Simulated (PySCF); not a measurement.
Gas-phase reaction: 2 InCH3 + 2 CH3 + 2 NH3 → 2 In(CH3)2NH2 + H2

Computed with PySCF and rigid-rotor harmonic-oscillator thermochemistry at 1 bar. † marks an energy on the PBE0/def2-TZVP geometry and frequencies; other levels use their own. MP2 freezes the core. Open shells (unrestricted): CH3 (multiplicity 2); the rest are closed-shell singlets. In: scalar-relativistic def2 core potential, no spin-orbit coupling. Methyl groups turn as free rotors in In(CH3)2NH2. InCH3, In(CH3)2NH2: computed as isolated molecules; such fragments, hydroxides, amides, oligomers or adducts are transient or little studied in the gas. MP2 isn't extrapolated to the basis-set limit; its ΔH°(298 K) is -418.5 kJ in def2-SVP and -436.4 kJ in def2-TZVPP. The harmonic model lacks anharmonicity and excited electronic states, which grow with temperature; levels with a mode under 35 cm⁻¹ are left out. Soft modes under 120 cm⁻¹ make the harmonic entropy rough for In(CH3)2NH2.

```csv
level,"ΔE electronic, kJ","ΔH°(298 K), kJ","ΔS°(298 K), J/K","ΔG°(800 K), kJ"
HF/def2-TZVP†,-197,-192,-407,126
M06-2X/def2-TZVP†,-429,-425,-407,-107
MP2/def2-TZVPP†,-441,-436,-407,-118
PBE0/def2-QZVP†,-379,-374,-407,-56
PBE0/def2-TZVP,-382,-377,-407,-59
ωB97M-V/def2-TZVP†,-422,-418,-407,-100
ωB97X-V/def2-TZVP†,-439,-434,-407,-116
```
ΔH° is lowest at MP2/def2-TZVPP† and highest at HF/def2-TZVP†. No reference value is set beside these.
